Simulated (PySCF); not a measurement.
Gas-phase reaction: GaH₃.NH₃ ⇌ GaH₃ + 2 H + NH

Method: PySCF energies plus ideal-gas RRHO corrections (1 bar). † marks an energy on the PBE0/def2-TZVP geometry and frequencies; other levels use their own. CCSD(T) freezes the core. 6-31G* has spherical d functions here. Open shells (unrestricted): H (multiplicity 2), NH (multiplicity 3); the rest are closed-shell singlets. Ga: all electrons, no relativistic terms. Adducts (GaH₃.NH₃) have no counterpoise correction, and HF, PBE, BLYP, B3LYP and PBE0 lack dispersion. GaH₃.NH₃, GaH₃: computed as isolated molecules; such fragments, hydroxides, amides, oligomers or adducts are transient or little studied in the gas. CCSD(T) isn't extrapolated to the basis-set limit; its ΔH°(298 K) is 882.0 kJ in def2-SVP and 910.2 kJ in def2-TZVPP. The harmonic model lacks anharmonicity and excited electronic states, which grow with temperature; levels with a mode under 35 cm⁻¹ are left out. Soft modes under 120 cm⁻¹ make the harmonic entropy rough for GaH₃.NH₃.

ΔH° and ΔS° at 298 K: CCSD(T)/def2-TZVPP† 910 kJ, 345 J/K; HF/6-31G* 618 kJ, 345 J/K; M06-2X/def2-TZVP† 921 kJ, 345 J/K; PBE/def2-TZVP† 912 kJ, 345 J/K.

**Question.** With the heat capacities included, give log10 K (1 bar) at 600, 800, 1400, 1800, 2000 K from CCSD(T)/def2-TZVPP†, HF/6-31G*, M06-2X/def2-TZVP†, PBE/def2-TZVP†.

**Answer.** 
```csv
T (K),CCSD(T)/def2-TZVPP†,HF/6-31G*,M06-2X/def2-TZVP†,PBE/def2-TZVP†
600,-60.9,-35.5,-61.8,-61.1
800,-40.9,-21.8,-41.6,-41.0
1400,-15.2,-4.2,-15.6,-15.2
1800,-7.5,1.0,-7.8,-7.6
2000,-4.9,2.8,-5.2,-4.9
```
